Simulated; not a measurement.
## Ta2NOF MXene monolayer in a perpendicular field

Wanted: the out-of-plane response of the Ta2NOF MXene monolayer. A positive field points along +c.

Program: an electronic-structure code. Level of theory: plane-wave DFT, PBE-D3(BJ), built-in PAW. Results are calculated unless marked as measured.

**1. Set-up**

The cell holds 5 atoms: 1 F, 2 Ta, 1 N and 1 O. Its edges and angles: a = 3.155 Å, b = 3.155 Å, c = 40.551 Å, α = 90.0°, β = 90.0°, γ = 120.0°. Vacuum lies along c.

**2. Relaxing the slab**

The starting cell is a guess, so the in-plane lattice and the atoms are relaxed first, with the slab cut off from its images along the normal.

input.yaml reads:

```yaml
crystal:
  lattice:
    - [3.15458, 0.0, 0.0]
    - [-1.57729, 2.7319464183, 0.0]
    - [0.0, 0.0, 40.5509642317]
  atoms:
    - { symbol: F, position: [0.3333333333, 0.6666666667, 0.4414198365] }
    - { symbol: Ta, position: [0.6666666667, 0.3333333333, 0.4671999046] }
    - { symbol: "N", position: [0.0, 0.0, 0.4978949386] }
    - { symbol: Ta, position: [0.3333333333, 0.6666666667, 0.5285899725] }
    - { symbol: O, position: [0.6666666667, 0.3333333333, 0.5585801635] }
  periodic: [true, true, false]
kpoints:
  mp_grid: { grid: [12, 12, 1] }
hamiltonian:
  xc: pbe
  dispersion: d3bj
scf:
  occupations: { method: fermi_dirac, width: 0.05 }
  convergence: { dr2_threshold: 1.0e-09 }
relax:
  f_tol: 0.004
  max_steps: 90
  cell: {}
output:
  write_potential: true
  write_density: true
  volumetric_format: npy
```

Run with:

```sh
> dft run input.yaml --threads 2 --pin off --max-ram 3072MiB --backend cpu --events-out ev --progress --plain --runs-dir out
```

The runs that follow: single point, field 0; atoms held, field 0.1 V/Å; single point, field -0.1 V/Å; response, atoms held. Settings of the main run: cutoff 420 eV, 18×18×1 k-mesh, smearing width 0.02585 eV, 1 layers, stack Ta2NOF MXene monolayer.

What does the calculation give for the step between the vacuum levels; and equivalent conductor thickness, atoms held?

The induced dipole equals that of a perfect conductor 5.42 Å thick, while the outer atoms lie 4.75 Å apart. The two faces differ: the vacuum level above lies 1.02 eV higher than the one below. There is no gap over 0.03 eV, with or without the field.

| Item | Value |
| --- | --- |
| gap without field | none |
| work function, upper face | 4.95 eV |
| step between the vacuum levels | 1.02 eV |
| equivalent conductor thickness, atoms held | 5.42 Å |

The main runs have no spin polarisation; a magnetic state could lie lower and would change these results. Spin-orbit coupling is left out, which matters for the bands of elements this heavy. The MXene's terminations sit over the metal atoms of its far layer; the site over carbon or nitrogen, which some compounds prefer, was not run.

Measured cost of this study's runs, whether or not they are used above (PBE-D3(BJ), Ta2NOF, 5 atoms, cutoff 420 eV), all on 2 threads of Arm Neoverse V1, shared host:

| run | k-mesh | runs | wall time |
| --- | --- | --- | --- |
| cell relaxation | 12×12×1 | 1 | 86 s |
| SCF, bands and DOS | 18×18×1 | 1 | 20 s |
| SCF and bands | 18×18×1 | 2 | 22 s each |

[Logs are printed without paths, hosts, clocks, repeated set-up lines and the standing remarks that a program may print on its own settings, such as how far it seeks lower states.]

[Hosts, paths, dates, database ids (printed as entryN), source tags and the programs' standing remarks are cut or masked in the printed files.]

[Maps of the electrostatic potential energy from the program leave out the sawtooth potential of an applied field or a dipole correction, so their vacuum need not be flat; planar profiles and work functions include it.]
